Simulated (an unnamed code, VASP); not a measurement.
## W2SeS3 (2H-WS2 under 2H-WSSe, AA'): VASP beside the unnamed code

Wanted: the spread between two codes on one cell, functional and k mesh. Of the first pair: The structure shown is the start of the unnamed-code relaxation below; VASP solves that cell, so the two are compared at the walk's first step.

Calculated with the unnamed code; plane waves, with VASP 6.6.1 beside it; PBE with D3(BJ).

## 1. Set-up

The cell holds 6 atoms: 3 S, 2 W and 1 Se. Cell: a = 3.215 Å, b = 3.215 Å, c = 44.061 Å, α = 90.0°, β = 90.0°, γ = 120.0°. Vacuum lies along c. The height across the vacuum is the one that the program set for its solve, not the one typed.

## 2. The unnamed code: relaxation, PBE with D3(BJ)

The unnamed code runs on its default PAW (the set named soft_2) files.

The two programs are compared at the cell with which this relaxation starts, whose forces are those of its first step.

input.yaml

```yaml
crystal:
  lattice:
    - [3.215, 0.0, 0.0]
    - [-1.6075, 2.7842716732, 0.0]
    - [0.0, 0.0, 28.1304330408]
  atoms:
    - { symbol: S, position: [0.3333333333, 0.6666666667, 0.319938196] }
    - { symbol: W, position: [0.0, 0.0, 0.3817150664] }
    - { symbol: S, position: [0.3333333333, 0.6666666667, 0.4434919368] }
    - { symbol: Se, position: [0.0, 0.0, 0.5519154366] }
    - { symbol: W, position: [0.3333333333, 0.6666666667, 0.6198390242] }
    - { symbol: S, position: [0.0, 0.0, 0.680061804] }
  periodic: [true, true, false]
kpoints:
  mp_grid: { grid: [12, 12, 1] }
hamiltonian:
  xc: pbe
  dispersion: d3bj
scf:
  occupations: { method: fermi_dirac, width: 0.05 }
  convergence: { dr2_threshold: 1.0e-09 }
relax:
  f_tol: 0.004
  max_steps: 90
  cell: {}
output:
  write_potential: true
  write_density: true
  volumetric_format: npy
```

Launch:

```sh
$ dft run input.yaml --threads 4 --pin off --max-ram 6144MiB --backend cpu --events-out ev --progress --plain --runs-dir out
```

Numbers of over 12 decimals in the logs are rounded to 6 here.

The log of the run:

```text
Warning: crystal.periodic: the lattice vector that does not repeat stood 0.000° off the slab's normal, 28.130 Å along it as the deck builds it. The run solves the slab on a vector along the normal, 44.061 Å long, with every atom where it was (on the deck's vector they left 18.00 Å outside them, and the widest stretch free of ions among them is 3.05 Å). A fractional position that the run reports is one of the run's ce [...]
Warning: relax.cell: scf.convergence.dr2_threshold = 1e-9 eV is looser than the 1.48062478675e-10 eV advised for a relaxation that steers and ends on the stress (1e-10 eV for each atom of the cell: 6, times the square of relax.cell.stress_2d_tol = 0.05 N/m over 20.1 Å (the atoms' height at the walk's start and 5 Å past either face), 2.484e-2 GPa, over a crystal's default 0.05). What an SCF threshold leaves in a stress goes as its square root, and in the free energy as the threshold itself, and one threshold admits the most on a small cell: [figures from the program's tests cut] Set scf.convergence.dr2_threshold to 1.48062478675e-10 eV or tighter. [rest of the remark cut]
crystal.periodic: the lattice vector that does not repeat stood 0.000° off the slab's normal, 28.130 Å along it as the deck builds it. The run solves the slab on a vector along the normal, 44.061 Å long, with every atom where it was (on the deck's vector they left 18.00 Å outside them, and the widest stretch free of ions among them is 3.05 Å). A fractional position that the run reports is one of the run's cell, which [...]
Engine: dft, x86_64-unknown-linux-gnu
Pseudopotentials: kind: paw
Pseudopotential: S, paw, valence charge 6, recommended cutoff 420 eV (normal), S.paw
Pseudopotential: W, paw, valence charge 14, recommended cutoff 420 eV (normal), W.paw
Pseudopotential: Se, paw, valence charge 16, recommended cutoff 420 eV (normal), Se.paw
Functional definition: PBE
  parameter kappa = 0.804
  parameter beta = 0.066725
  exchange = pbe_x(kappa = kappa, mu = beta*pi^2/3)
  correlation = pbe_c(beta = beta)
Crystal: 6 atoms, lattice volume = 394.408 Å³
[...]
SCF iter  10: F=—  HF=-28951.628700 eV  |F-HF|=—  |Δ(HF+E_count)|=   1.24e-9  Δρ=7.45e-7  dr2=5.75e-9  ethr=2.10e-11  ⟨swp⟩=3.1  Hψ=1404  notcnv=0
SCF iter  11: F=-28951.628700 eV  HF=-28951.628700 eV  |F-HF|=7.49e-10  |Δ(HF+E_count)|=  5.28e-10  Δρ=1.67e-7  dr2=1.82e-10  ethr=1.61e-12  ⟨swp⟩=11.6  Hψ=6408  notcnv=0
SCF 6 converged in 11 iterations: F = -28951.628700 eV  dr2 = 1.82e-10
relax step   6: F+E_penalty+E_count = -28951.62870001 eV  Δ(F+E_penalty+E_count) = -2.339e-4 eV  max|allowed force component| = 2.356e-3 eV/Å  Δτ_max = 0.0174 Å  P = -0.004 N/m  Ω = 387.498 Å³  energy of the carried Pulay correction = +2.945e-4 eV  fix = [c, alpha, beta]  reactions: c -0.000 N/m  (11 SCF iters, accepted)
Initial wavefunctions: pseudopotential atomic-orbital guess (no wavefunctions were taken with the density)
iter 1 solved again at ethr=1.20e-7 eV; its pass at ethr=3.10e-3 eV (dr2=7.45e-5 eV) is discarded
SCF iter   1: F=—  HF=-28951.628493 eV  |F-HF|=—  |Δ(HF+E_count)|=         —  Δρ=1.59e-5  dr2=1.41e-7  ethr=1.20e-7  ⟨swp⟩=7.1  Hψ=9101  notcnv=0
preconditioner: auto → Resta (q_TF=auto, 2.010 Å⁻¹)  ε∞=2.8  [insulator: Δε(μ)=1.152 eV  Ē_g=8.479 eV  σ=0.050 eV  W_gap=1.00  n_scr=28 (ndim 8)  ℏωp=11.3 eV  f_vac=0.706  D(μ)=0.00/eV (n_scr^D=0)  ε∞_Penn≈2.8  vacuum switching on, ρ_ref=5.2e-3 e/Å³]
SCF iter   2: F=—  HF=-28951.628358 eV  |F-HF|=—  |Δ(HF+E_count)|=   1.35e-4  Δρ=8.05e-6  dr2=3.63e-8  ethr=2.27e-10  ⟨swp⟩=4.6  Hψ=2170  notcnv=0
SCF iter   3: F=—  HF=-28951.628358 eV  |F-HF|=—  |Δ(HF+E_count)|=   2.28e-8  Δρ=1.33e-6  dr2=1.60e-8  ethr=5.86e-11  ⟨swp⟩=3.0  Hψ=1547  notcnv=0
SCF iter   4: F=—  HF=-28951.628358 eV  |F-HF|=—  |Δ(HF+E_count)|=  5.24e-10  Δρ=6.09e-7  dr2=5.33e-9  ethr=2.58e-11  ⟨swp⟩=3.3  Hψ=1381  notcnv=0
SCF iter   5: F=-28951.628358 eV  HF=-28951.628358 eV  |F-HF|=5.28e-10  |Δ(HF+E_count)|=  2.76e-10  Δρ=2.90e-7  dr2=2.77e-10  ethr=1.61e-12  ⟨swp⟩=15.1  Hψ=6670  notcnv=0
SCF 7 converged in 5 iterations: F = -28951.628358 eV  dr2 = 2.77e-10
relax step   7: F+E_penalty+E_count = -28951.62835834 eV  Δ(F+E_penalty+E_count) = +3.417e-4 eV  max|allowed force component| = 2.356e-3 eV/Å  Δτ_max = 0.0000 Å  P = +0.001 N/m  Ω = 387.498 Å³  fix = [c, alpha, beta]  reactions: c +0.000 N/m  stress off target by 6.42e-4 N/m on what of the cell is left free  SCF on the basis re-selected at this cell (its energy is not comparable with the rows above)  (5 SCF iters)
basis re-selected at this cell: Δ(F+E_penalty+E_count) = +3.417e-4 eV, ΔP = +0.005 N/m vs the last step (what re-selecting the basis moved, of the pressure what is left beyond the Pulay correction that the steps carried, after the strain that the cell walked since its last selection, with what the two solves' SCF thresholds leave and, on support functions, any second-order correction that the steps lacked; it is no m [...]
WARN: The output density's exchange-correlation potential varies sharply where the density is thin. Do not read a vacuum level from v_tot or v_xc, or from such a field of the output density. On a cell that repeats whose density bears no net charge and no dipole along the vacuum's axis use v_es (v_loc + v_h of the components); under efield.dipole_correction with no amplitude use v_es + v_field, which holds any externa [...]
SCF converged after 5 iterations
Free energy (F): -28951.628358 eV
Harris-Foulkes:  -28951.628358 eV  (|F-HF|=5.28e-10)
Internal energy: -28951.628358 eV  (E = F + TS)
E sigma→0 (E₀):  -28951.628358 eV
Entropy (-TS):   -0.000001 eV (-0.000 meV/atom)
Fermi energy:    -4.830152 eV
--- Per-component energies (eV) ---
  E_band       = -1774.689363
  E_kinetic    = 1344.902886
  E_local      = -299234.832469  (includes V_loc(G=0)·N_el)
  E_nonlocal   = -509.059905
  E_hartree    = 148756.056249
  E_xc         = -931.827084
  E_vxc        = -841.374054  (∫ρ·V_xc dr)
  E_paw        = -20837.369782  (= ΣΔE_a)
  E_vpaw       = -46.436797  (= ΣTr[D̂ρ^β])
  E_aug_tail   = -0.000716  (compensation charges beyond the density's cutoff)
  E_ewald      = 142462.781789
  E_disp       = -2.279327  (pairwise vdW)
  E_smearing   = -0.000001  (= −TS)
  E_closure    = 0.000000  (closes the sum)
  Σ components = -28951.628358   (vs F -28951.628358, Δ=0.00e0)
--- Forces (eV/Å), atoms counted from 1 ---
  atom   1  S      0.00000000     0.00000000     0.00198702
  atom   2  W      0.00000000     0.00000000    -0.00235696
  atom   3  S      0.00000000    -0.00000000    -0.00160373
  atom   4  Se     0.00000000     0.00000000    -0.00022683
  atom   5  W      0.00000000    -0.00000000     0.00098543
  atom   6  S     -0.00000000     0.00000000     0.00121211
  max |Σ_I F_I| component: 2.96e-6 eV/Å
--- 2D stress c σ (N/m, compression-positive) ---
        0.000642       0.000000       0.000000
        0.000000       0.000642       0.000000
        0.000000       0.000000       0.000000
  P = ½ c Tr σ = 0.0006 N/m
--- Band table (eV; the first three rows and the last of 19) ---
  k-point 0: bands = ["-80.0073", "-79.2767", "-52.9459", "-52.9459", "-52.9179", "-52.9179", "-52.9077", "-44.2833", "-44.1362", "-44.1362", "-43.5952", "-43.3986", "-43.3986", "-20.8494", "-20.3724", "-19.2141", "-18.8348", "-12.5653", "-11.7246", "-8.9363", "-8.9363", "-8.6498", "-7.9875", "-7.9875", "-7.7051", "-7.7051", "-7.2719", "-6.5291", "-6.5291", "-6.0018", "-5.4178", "-3.1939", "-3.1939", "-3.0350", "-3.0350", "-2.3571", "-2.3571", "-2.1181"]
  k-point 1: bands = ["-80.0062", "-79.2756", "-52.9459", "-52.9455", "-52.9181", "-52.9180", "-52.9075", "-44.2792", "-44.1588", "-44.1414", "-43.5909", "-43.4210", "-43.4038", "-20.7358", "-20.2574", "-19.1684", "-18.7835", "-12.4308", "-11.5845", "-9.2323", "-8.8652", "-8.8252", "-8.3105", "-7.9021", "-7.8983", "-7.8823", "-7.2548", "-6.6902", "-6.5903", "-6.0126", "-5.5386", "-3.2836", "-3.2426", "-3.1414", "-2.9793", "-2.5469", "-2.4575", "-2.3293"]
  k-point 2: bands = ["-80.0032", "-79.2726", "-52.9459", "-52.9443", "-52.9186", "-52.9181", "-52.9070", "-44.2681", "-44.2200", "-44.1557", "-43.5792", "-43.4817", "-43.4179", "-20.4119", "-19.9282", "-19.0397", "-18.6363", "-12.0664", "-11.2071", "-9.9176", "-9.3604", "-9.0334", "-8.5197", "-8.4079", "-8.2997", "-7.7520", "-7.4334", "-6.9631", "-6.7721", "-6.3144", "-5.8657", "-3.6346", "-3.3629", "-3.2879", "-2.9650", "-2.6087", "-2.5003", "-2.4638"]
  k-point 18: bands = ["-79.9888", "-79.2582", "-52.9428", "-52.9419", "-52.9201", "-52.9196", "-52.9042", "-44.3820", "-44.3489", "-44.2147", "-43.6418", "-43.6099", "-43.5231", "-18.4177", "-18.2865", "-17.8193", "-17.6713", "-11.8253", "-11.4351", "-11.0982", "-10.8646", "-10.5517", "-9.9893", "-9.9157", "-9.5178", "-9.0600", "-8.8880", "-8.3080", "-7.8524", "-6.0820", "-5.4160", "-4.2640", "-3.4396", "-2.9521", "-2.2176", "-2.0783", "-1.6246", "-0.6175"]
  the weakly bound empty levels are not read free of the cell's end (no_gap_told)
--- Relaxed structure (6 steps of the walk, 5 accepted, 1 SCFs on fresh bases) ---
  F+E_penalty+E_count = -28951.62835834 eV   max|allowed force component| = 2.356e-3 eV/Å   (the final SCF, on the basis selected at the relaxed cell)
  cell:  # Å, volume = 387.4978 Å³
    - [3.186712, 0.0, 0]
    - [-1.593356, 2.759773, 0]
    - [0, 0, 44.060866]
  atoms:
    - { symbol: S, position: [0.333333, 0.666667, 0.212772] }
    - { symbol: W, position: [9.299775678921812e-18, 2.3129646344203315e-17, 0.248312] }
    - { symbol: S, position: [0.333333, 0.666667, 0.283819] }
    - { symbol: Se, position: [3.808130271457507e-18, 2.3129646344203306e-17, 0.351561] }
    - { symbol: W, position: [0.333333, 0.666667, 0.390822] }
    - { symbol: S, position: [-3.562503550285957e-18, 2.3129646344203306e-17, 0.426109] }
```

The job ended after 53 s (4 threads of Intel Xeon Platinum 8488C (Sapphire Rapids), shared host; peak memory 0.93 GiB).

## 3. VASP: single point, PBE with D3(BJ), start cell, pair 1

The same cell, functional, mesh and smearing now go to VASP, with its own data sets.

Lines of VASP's logs that name or quote its potential files are left out.

INCAR

```
SYSTEM = W2SeS3
PREC = Accurate
ENCUT = 520
EDIFF = 1E-06
NELM = 120
ISMEAR = -1
SIGMA = 0.05
LREAL = .FALSE.
ALGO = Normal
GGA = PE
IVDW = 12
NBANDS = 24
LASPH = .TRUE.
LORBIT = 11
LWAVE = .FALSE.
LCHARG = .FALSE.
ISIF = 2
LDIPOL = .TRUE.
IDIPOL = 3
DIPOL = 0.5 0.5 0.319
LVHAR = .TRUE.
GGA_COMPAT = .FALSE.
EFERMI = MIDGAP
NELMDL = -8
KPAR = 2
```

POSCAR

```
W2SeS3
1.0
    3.2150000000      0.0000000000      0.0000000000
   -1.6075000000      2.7842720000      0.0000000000
    0.0000000000      0.0000000000     44.0608660000
S W Se
3 2 1
Direct
    0.3333332735      0.6666665469      0.2042628940
    0.3333332735      0.6666665469      0.2831451384
    0.0000000000      0.0000000000      0.4341819564
    0.0000000000      0.0000000000      0.2437040162
    0.3333332735      0.6666665469      0.3957330299
    0.0000000000      0.0000000000      0.3523675635
```

KPOINTS

```
Automatic mesh
0
Gamma
12 12 1
0 0 0
```

The projector-augmented-wave data sets are S, W and Se (PBE family, release 64).

Launch:

```sh
$ mpirun -np 2 vasp_std
```

The log of the run:

```text
[banner, memory and clock lines left out]
running    2 mpi-ranks, on    1 nodes
 distrk:  each k-point on    1 cores,    2 groups
 distr:  one band on    1 cores,    1 groups

 POSCAR found type information on POSCAR S W Se
 POSCAR found :  3 types and       6 ions
 LDA part: xc-table for (Slater+PW92), standard interpolation
 POSCAR, INCAR and KPOINTS ok, starting setup
 FFT: planning ... GRIDC
 FFT: planning ... GRID_SOFT
 FFT: planning ... GRID
 WAVECAR not read
 entering main loop
       N       E                     dE             d eps       ncg     rms          rms(c)
DAV:   1     0.280674450424E+03    0.28067E+03   -0.12090E+04   912   0.110E+03
DAV:   2    -0.796200725100E+01   -0.28864E+03   -0.27945E+03  1504   0.213E+02
DAV:   3    -0.474507366842E+02   -0.39489E+02   -0.39223E+02  1176   0.906E+01
DAV:   4    -0.485400266074E+02   -0.10893E+01   -0.10838E+01  1264   0.184E+01
DAV:   5    -0.485803783721E+02   -0.40352E-01   -0.40331E-01  1376   0.322E+00
DAV:   6    -0.485814500861E+02   -0.10717E-02   -0.10712E-02  1280   0.549E-01
DAV:   7    -0.485815085139E+02   -0.58428E-04   -0.58424E-04  1448   0.109E-01
DAV:   8    -0.485815092114E+02   -0.69745E-06   -0.69727E-06  1144   0.107E-02    0.294E+01
DAV:   9    -0.461684760365E+02    0.24130E+01   -0.17465E+01  1304   0.196E+01    0.133E+01
DAV:  10    -0.458750179730E+02    0.29346E+00   -0.10616E+01  1288   0.168E+01    0.877E+00
DAV:  11    -0.453615379480E+02    0.51348E+00   -0.18586E+00  1272   0.746E+00    0.126E+00
DAV:  12    -0.453572547331E+02    0.42832E-02   -0.19626E-01  1312   0.266E+00    0.550E-01
DAV:  13    -0.453559201451E+02    0.13346E-02   -0.31722E-02  1280   0.120E+00    0.442E-01
DAV:  14    -0.453552119741E+02    0.70817E-03   -0.57194E-03  1344   0.408E-01    0.351E-01
[...]
DAV:  23    -0.453547716150E+02   -0.27862E-04   -0.10794E-06   848   0.384E-03    0.316E-03
DAV:  24    -0.453547964440E+02   -0.24829E-04   -0.75242E-07   880   0.292E-03    0.166E-03
DAV:  25    -0.453548193515E+02   -0.22907E-04   -0.84985E-07   824   0.284E-03    0.128E-03
DAV:  26    -0.453548261242E+02   -0.67727E-05   -0.12118E-07   720   0.148E-03    0.135E-03
DAV:  27    -0.453548299404E+02   -0.38162E-05   -0.49994E-08   664   0.782E-04    0.738E-04
DAV:  28    -0.453548354173E+02   -0.54768E-05   -0.18015E-07   720   0.120E-03    0.729E-04
DAV:  29    -0.453548364178E+02   -0.10006E-05   -0.23202E-08   664   0.621E-04    0.274E-04
DAV:  30    -0.453548369348E+02   -0.51701E-06   -0.10338E-08   624   0.369E-04
   1 F= -.47478499E+02 E0= -.47478487E+02  d E =-.239105E-04
```

From OUTCAR (step 3):

```text
ion  position               nearest neighbor table
   1  0.333  0.667  0.204-   4 2.54   4 2.54   4 2.54
   2  0.333  0.667  0.283-   4 2.54   4 2.54   4 2.54
   3  0.000  0.000  0.434-   5 2.51   5 2.51   5 2.51
   4  0.000  0.000  0.244-   1 2.54   2 2.54   1 2.54   2 2.54   1 2.54   2 2.54
   5  0.333  0.667  0.396-   3 2.51   3 2.51   3 2.51   6 2.66   6 2.66   6 2.66
   6  0.000  0.000  0.352-   5 2.66   5 2.66   5 2.66

  LATTYP: Found a hexagonal cell.
 ALAT       =     3.2150000000
 C/A-ratio  =    13.7047794712

 Subroutine GETGRP returns: Found  6 space group operations
 (whereof  6 operations were pure point group operations)

The static configuration has the point symmetry C_3v.

 Found     19 irreducible k-points:

   k-points           NKPTS =     19   k-points in BZ     NKDIM =     19   number of bands    NBANDS=     24

   dimension x,y,z NGX =    24 NGY =   24 NGZ =  336
   dimension x,y,z NGXF=    48 NGYF=   48 NGZF=  672

   ENCUT  =  520.0 eV  38.22 Ry    6.18 a.u.   5.98  5.98 81.92*2*pi/ulx,y,z

   NELECT =      36.0000    total number of electrons

 k-points in reciprocal lattice and weights: Automatic mesh
   0.00000000  0.00000000  0.00000000       0.007
   0.08333333 -0.00000000  0.00000000       0.042
   0.16666667 -0.00000000  0.00000000       0.042
   0.25000000 -0.00000000  0.00000000       0.042
   0.33333333 -0.00000000  0.00000000       0.042
   0.41666667  0.00000000  0.00000000       0.042
   0.50000000 -0.00000000  0.00000000       0.021
   0.08333333  0.08333333  0.00000000       0.042
   0.16666667  0.08333333  0.00000000       0.083
[...]
0.33333333  0.25000000  0.00000000       0.083
   0.33333333  0.33333333  0.00000000       0.014

 dipolmoment           0.000000      0.000000      0.030730 electrons x Angstroem

 average (electrostatic) potential at core
       1 -94.2177       2 -94.2450       3 -93.6232       4 -48.8902       5 -48.1517
       6 -60.4352

 E-fermi :  -1.8290

 k-point     1 :       0.0000    0.0000    0.0000
  band No.  band energies     occupation
    ...
     14      -3.7707      2.00000
     15      -3.2570      2.00000
     16      -2.7300      2.00000
     17      -2.7249      2.00000
     18      -2.7249      2.00000
     19      -0.3517      0.00000
     20      -0.3517      0.00000
     21      -0.1311      0.00000
     22      -0.1311      0.00000
     23       0.5045      0.00000
    ...

 k-point     2 :       0.0833   -0.0000    0.0000
  band No.  band energies     occupation
    ...
     14      -3.8356      2.00000
     15      -3.3129      2.00000
     16      -2.8991      2.00000
     17      -2.8646      2.00000
     18      -2.7475      2.00000
     19      -0.6018      0.00000
     20      -0.4269      0.00000
     21      -0.2343      0.00000
     22       0.0205      0.00000
     23       0.1619      0.00000
    ...

 k-point     3 :       0.1667   -0.0000    0.0000
  band No.  band energies     occupation
    ...
     14      -3.8947      2.00000
     15      -3.5734      2.00000
     16      -3.3491      2.00000
     17      -3.0759      2.00000
     18      -2.8889      2.00000
     19      -1.0133      0.00000
     20      -0.5781      0.00000
     21      -0.4649      0.00000
     22      -0.1980      0.00000
     23       0.2061      0.00000
    ...

 Edisp (eV)   -2.12366

  Total      -7.97076    -7.97076   -19.57612    -0.00000     0.00000     0.00000
  in kB     -32.37907   -32.37908   -79.52279    -0.00000     0.00000     0.00000
  external pressure =      -48.09 kB  Pullay stress =        0.00 kB

  energy-cutoff  :      520.00
  volume of cell :      394.41
      direct lattice vectors                 reciprocal lattice vectors
     3.215000000  0.000000000  0.000000000     0.311041991  0.179580156  0.000000000
    -1.607500000  2.784272000  0.000000000     0.000000000  0.359160312  0.000000000
     0.000000000  0.000000000 44.060866000     0.000000000  0.000000000  0.022695877

 POSITION                                       TOTAL-FORCE (eV/Angst)
 -----------------------------------------------------------------------------------
      0.00000      1.85618      9.00000        -0.000000      0.000000      2.895436
      0.00000      1.85618     12.47562        -0.000000      0.000000     -2.839461
      0.00000      0.00000     19.13043         0.000000     -0.000000     -2.481151
      0.00000      0.00000     10.73781         0.000000      0.000000      0.008354
      0.00000      1.85618     17.43634         0.000000      0.000000     -0.165834
      0.00000      0.00000     15.52562         0.000000      0.000000      2.582657
 -----------------------------------------------------------------------------------
    total drift:                               -0.000000      0.000364     -0.000133

  FREE ENERGIE OF THE ION-ELECTRON SYSTEM (eV)
  ---------------------------------------------------
  free  energy   TOTEN  =       -47.4784988429 eV

  energy  without entropy=      -47.4784749324  energy(sigma->0) =      -47.47848689

 vacuum level on the upper side and lower side of the slab         3.439         2.818

 total charge
# of ion       s       p       d       tot
------------------------------------------
    1        1.364   2.277   0.000   3.641
    2        1.366   2.276   0.000   3.642
    3        1.363   2.290   0.000   3.652
    4        0.501   0.569   3.945   5.014
    5        0.502   0.560   3.982   5.045
    6        1.484   2.267   0.053   3.805
--------------------------------------------------
tot          6.580  10.239   7.980  24.799

[... 3 further parts left out ...]
```

(Continued in part 2 of 2.)

[Lines on the potential files, build, host, timing and source positions are cut from VASP's logs without a mark.]

[Logs are printed without paths, hosts, clocks, repeated set-up lines and the standing remarks that a program may print on its own settings, such as how far it seeks lower states.]

[Hosts, paths, dates, database ids (printed as entryN), source tags and the programs' standing remarks are cut or masked in the printed files.]

[VASP runs that did not converge can be left out without a line of their own.]
